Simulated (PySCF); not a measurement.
Gas-phase reaction: I2 + 4 C2H3 (vinyl) = 2 CH3I + 2 C3H3 (propargyl)

Energies from PySCF, thermal terms from the rigid-rotor harmonic-oscillator model, ideal gas at 1 bar. † marks an energy on the PBE0/def2-TZVP geometry and frequencies; other levels use their own. Open shells (unrestricted): C2H3 (vinyl) (multiplicity 2), C3H3 (propargyl) (multiplicity 2); the rest are closed-shell singlets. B3LYP is the form with VWN-RPA correlation. I: scalar-relativistic def2 core potential, no spin-orbit coupling. The harmonic model lacks anharmonicity and excited electronic states, which grow with temperature; levels with a mode under 35 cm⁻¹ are left out.

ΔH° and ΔS° at 298 K: B3LYP/def2-TZVP† -502 kJ, -180 J/K; PBE/def2-SVP -529 kJ, -180 J/K; PBE/def2-TZVP† -521 kJ, -180 J/K; PBE0/def2-SVP† -522 kJ, -180 J/K.

Task: With the heat capacities included, give log10 K (1 bar) at 500, 600, 1200, 1600, 2000 K from B3LYP/def2-TZVP†, PBE/def2-SVP, PBE/def2-TZVP†, PBE0/def2-SVP†.

Result: 
| T (K) | B3LYP/def2-TZVP† | PBE/def2-SVP | PBE/def2-TZVP† | PBE0/def2-SVP† |
|---|---|---|---|---|
| 500 | 43.1 | 45.8 | 45.0 | 45.1 |
| 600 | 34.3 | 36.6 | 36.0 | 36.1 |
| 1200 | 12.6 | 13.7 | 13.4 | 13.5 |
| 1600 | 7.2 | 8.1 | 7.9 | 7.9 |
| 2000 | 4.0 | 4.7 | 4.5 | 4.6 |
